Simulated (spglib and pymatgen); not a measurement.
# Nd5In11Ni6 in Cmmm

Space group Cmmm (No. 65); a = 14.648 Å, b = 14.697 Å, c = 4.411 Å, α = β = γ = 90.00°

```csv
atom,site,symmetry,x,y,z
Nd,8p,..m,0.1735,0.1367,0.0000
Nd,2c,mmm,0.0000,0.5000,0.5000
In,8q,..m,0.1564,0.3073,0.5000
In,4j,m2m,0.5000,0.3395,0.5000
In,4h,2mm,0.2249,0.5000,0.5000
In,4i,m2m,0.0000,0.3040,0.0000
In,2a,mmm,0.0000,0.0000,0.0000
Ni,4h,2mm,0.4060,0.5000,0.5000
Ni,8p,..m,0.3623,0.0830,0.0000
```

Problem. List all atoms of the conventional cell.

Solution. 44 atoms, in fractional coordinates:

```csv
atom,x,y,z
Nd,0.1735,0.1367,0.0000
Nd,0.1735,0.8633,0.0000
Nd,0.3265,0.3633,0.0000
Nd,0.3265,0.6367,0.0000
Nd,0.6735,0.3633,0.0000
Nd,0.6735,0.6367,0.0000
Nd,0.8265,0.1367,0.0000
Nd,0.8265,0.8633,0.0000
Nd,0.0000,0.5000,0.5000
Nd,0.5000,0.0000,0.5000
In,0.1564,0.3073,0.5000
In,0.1564,0.6927,0.5000
In,0.3436,0.1927,0.5000
In,0.3436,0.8073,0.5000
In,0.6564,0.1927,0.5000
In,0.6564,0.8073,0.5000
In,0.8436,0.3073,0.5000
In,0.8436,0.6927,0.5000
In,0.0000,0.1605,0.5000
In,0.0000,0.8395,0.5000
In,0.5000,0.3395,0.5000
In,0.5000,0.6605,0.5000
In,0.2249,0.5000,0.5000
In,0.2751,0.0000,0.5000
In,0.7249,0.0000,0.5000
In,0.7751,0.5000,0.5000
In,0.0000,0.3040,0.0000
In,0.0000,0.6960,0.0000
In,0.5000,0.1960,0.0000
In,0.5000,0.8040,0.0000
In,0.0000,0.0000,0.0000
In,0.5000,0.5000,0.0000
Ni,0.0940,0.0000,0.5000
Ni,0.4060,0.5000,0.5000
Ni,0.5940,0.5000,0.5000
Ni,0.9060,0.0000,0.5000
Ni,0.1377,0.4170,0.0000
Ni,0.1377,0.5830,0.0000
Ni,0.3623,0.0830,0.0000
Ni,0.3623,0.9170,0.0000
Ni,0.6377,0.0830,0.0000
Ni,0.6377,0.9170,0.0000
Ni,0.8623,0.4170,0.0000
Ni,0.8623,0.5830,0.0000
```

Structure: Materials Project mp-669645, relaxed with DFT. Analysis: spglib and pymatgen, 0.01 Å.
